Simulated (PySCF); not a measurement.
Gas-phase reaction: 2 SF6 + 2 NO2 = 2 SO2 + 6 F2 + N2

Method: PySCF energies plus ideal-gas RRHO corrections (1 bar). 'Table' is the NASA 1993 thermochemical table (part measured, part estimated). † marks an energy on the PBE0/def2-TZVP geometry and frequencies; other levels use their own. MP2 freezes the core. 6-31G* has spherical d functions here. Open shells (unrestricted): NO2 (multiplicity 2); the rest are closed-shell singlets. B3LYP is the form with VWN-RPA correlation. MP2 isn't extrapolated to the basis-set limit; its ΔH°(298 K) is 1778.1 kJ in def2-SVP and 1912.6 kJ in def2-TZVPP. The harmonic model lacks anharmonicity and excited electronic states, which grow with temperature; levels with a mode under 35 cm⁻¹ are left out.

```json
[
 {"level": "table", "ΔH°(298 K), kJ": "1778.9", "minus table": "-", "ΔG°(1000 K), kJ": "941.1"},
 {"level": "B3LYP/6-31G*", "ΔH°(298 K), kJ": "1742.8", "minus table": "-36.1", "ΔG°(1000 K), kJ": "921.2"},
 {"level": "HF/6-31G*", "ΔH°(298 K), kJ": "1807.0", "minus table": "28.1", "ΔG°(1000 K), kJ": "969.2"},
 {"level": "MP2/def2-TZVPP†", "ΔH°(298 K), kJ": "1912.6", "minus table": "133.7", "ΔG°(1000 K), kJ": "1083.5"},
 {"level": "PBE/def2-SVP", "ΔH°(298 K), kJ": "1800.6", "minus table": "21.7", "ΔG°(1000 K), kJ": "976.3"},
 {"level": "ωB97M-V/def2-TZVP†", "ΔH°(298 K), kJ": "1855.8", "minus table": "76.9", "ΔG°(1000 K), kJ": "1026.7"}
]
```
